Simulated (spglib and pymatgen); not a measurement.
Film: Ba2FeReO6, Fm-3m (No. 225), a = b = c = 8.1593 Å, α = β = γ = 90.00°.

Substrate: TiO2, P4₂/mnm (No. 136), a = b = 4.5998 Å, c = 2.9592 Å, α = β = γ = 90.00°; face (001).

Problem. Find a small coincidence cell for low-index faces of Ba2FeReO6 on TiO2 (001), and its misfit.

Solution. One answer among several that fit: lattice matching after Zur and McGill, cells up to 250 Å², about 3 % in length and 1 % in angle, strain as put on the film; geometry alone, chemistry at the interface ignored.

| film face | film meshes | substrate meshes | area (Å²) | side 1 (Å) | side 2 (Å) | angle (°) | strain 1 (%) | strain 2 (%) |
|---|---|---|---|---|---|---|---|---|
| (001) | 5 | 8 | 169.3 | 13.01 | 13.01 | 90.0 | +0.8 | +0.8 |
| (110) | none | – | – | – | – | – | – | – |
| (111) | none | – | – | – | – | – | – | – |
| (211) | none | – | – | – | – | – | – | – |

TiO2: Coordinates from mp-2657 of the Materials Project (computed, not measured).

Coordinates from mp-31756 of the Materials Project (computed, not measured). Worked out with spglib and pymatgen to 0.01 Å.
